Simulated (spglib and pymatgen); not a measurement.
Simulated powder pattern, Cu Kα, λ = 1.54184 Å (kinematic, ideal powder, no thermal factors, no anomalous dispersion; the 14 strongest lines at most, above 1 %, up to 2θ = 90°):

```json
[
 {"2θ (°)": "20.30", "I/Imax (%)": "31"},
 {"2θ (°)": "24.08", "I/Imax (%)": "24"},
 {"2θ (°)": "26.97", "I/Imax (%)": "42"},
 {"2θ (°)": "31.69", "I/Imax (%)": "50"},
 {"2θ (°)": "33.99", "I/Imax (%)": "100"},
 {"2θ (°)": "38.51", "I/Imax (%)": "18"},
 {"2θ (°)": "41.28", "I/Imax (%)": "18"},
 {"2θ (°)": "50.00", "I/Imax (%)": "16"},
 {"2θ (°)": "50.94", "I/Imax (%)": "20"},
 {"2θ (°)": "55.38", "I/Imax (%)": "26"},
 {"2θ (°)": "56.89", "I/Imax (%)": "15"},
 {"2θ (°)": "57.73", "I/Imax (%)": "11"},
 {"2θ (°)": "67.56", "I/Imax (%)": "17"},
 {"2θ (°)": "70.60", "I/Imax (%)": "12"}
]
```

**Question.** To which candidate does the pattern belong?
A) Nd2MgSi2, P4/mbm (No. 127), a = b = 7.3920 Å, c = 4.3742 Å, α = β = γ = 90.00°
B) Ce(MgSi)2, P4/mmm (No. 123), a = b = 4.2402 Å, c = 5.8219 Å, α = β = γ = 90.00°
C) NdMgSi2, I4₁/amd, origin choice 1 (No. 141), a = b = 4.2596 Å, c = 36.6546 Å, α = β = γ = 90.00°
D) Nd(MnSi)2, I4/mmm (No. 139), a = b = 3.9595 Å, c = 10.6820 Å, α = β = γ = 90.00°

**Answer.** A, Nd2MgSi2, P4/mbm (No. 127), a = b = 7.3920 Å, c = 4.3742 Å, α = β = γ = 90.00°

Other candidates: Ce(MgSi)2, DFT-relaxed, Materials Project mp-19865; NdMgSi2, DFT-relaxed, Materials Project mp-568049; Nd(MnSi)2, DFT-relaxed, Materials Project mp-3018.

The structure is the DFT-relaxed one (GGA, GGA+U or r2SCAN) of Materials Project entry mp-1205494. By spglib and pymatgen, symprec 0.01 Å.
